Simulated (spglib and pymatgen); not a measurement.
A powder of Li3Pt is cubic.

Simulated powder pattern, Mo Kα, λ = 0.71073 Å (kinematic, ideal powder, no thermal factors, no anomalous dispersion; the 18 strongest lines at most, above 1 %, up to 2θ = 45°):

| 2θ (°) | I/Imax (%) |
|---|---|
| 11.75 | 100 |
| 13.57 | 53 |
| 19.24 | 54 |
| 22.60 | 57 |
| 23.62 | 17 |
| 27.34 | 10 |
| 29.85 | 26 |
| 30.64 | 24 |
| 33.65 | 22 |
| 35.76 | 20 |
| 39.05 | 6.7 |
| 40.92 | 19 |
| 41.52 | 11 |
| 43.88 | 9.1 |

### Question
Assign Miller indices and find the cell.

### Answer
With 1/d² = (h² + k² + l²)/a², the values of sin²θ stand in the ratios 3 : 4 : 8 : 11 : 12 : 16 : 19 : 20 : 24 : 27 : 32 : 35 : 36 : 40. Centring F, a = 6.0148 Å, b = 6.0148 Å, c = 6.0148 Å, α = 90.00°, β = 90.00°, γ = 90.00°. Lines: 11.75° (111), 13.57° (200), 19.24° (220), 22.60° (311), 23.62° (222), 27.34° (400), 29.85° (331), 30.64° (420), 33.65° (422), 35.76° (511)+(333), 39.05° (440), 40.92° (531), 41.52° (442)+(600), 43.88° (620). The structure behind the pattern has space group Fm-3m (No. 225); the lines alone need not fix it.

The structure is the DFT-relaxed one (GGA, GGA+U or r2SCAN) of Materials Project entry mp-867227. Worked out with spglib and pymatgen to 0.01 Å.
